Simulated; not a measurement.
Species: CH$_{4}$O$_{2}$Si, charge 0, singlet. CH4O2Si (SMILES OC(=O)[SiH3]).
B3LYP-D3(BJ)/def2-TZVP minimum from the program:
```
C
O 1 1.2038
O 1 1.3569 2 122.38
H 3 0.9740 1 107.60 2 -0.03
Si 1 1.9270 2 125.28 3 -179.93
H 5 1.4740 1 107.24 2 -0.69
H 5 1.4781 6 111.17 1 118.65
H 5 1.4782 6 111.15 7 122.84
```

Atomisation energy term by term, kcal/mol (programs: the program). Radicals and triplets start from unrestricted determinants; spin-orbit coupling is neglected. Correlated methods leave the cores frozen. Rows without X2C or -DK are non-relativistic. CBS(X,Y): correlation extrapolated as X^-3, Hartree-Fock from the larger set. A bracket is a step between two methods taken in the basis named. 'core' is core correlation in cc-pwCVTZ (1s frozen past Ne), 'X2C' scalar relativity in cc-pVTZ-DK, both at CCSD(T). For partners of very few electrons the exact lower level stands in for a higher one.

| term | basis | kcal/mol |
|---|---|---|
| Hartree-Fock | cc-pV(Q+d)Z | 489.44 |
| CCSD correlation | CBS(cc-pV(T+d)Z,cc-pV(Q+d)Z) | 203.28 |
| (T) | CBS(cc-pV(T+d)Z,cc-pV(Q+d)Z) | 15.11 |
| CCSDT(Q) - CCSD(T) | cc-pV(D+d)Z | 1.05 |
| core correlation | cc-pwCVTZ | 1.48 |
| scalar relativity | X2C, cc-pVTZ-DK | -1.23 |
| sum: De |  | 709.1 |
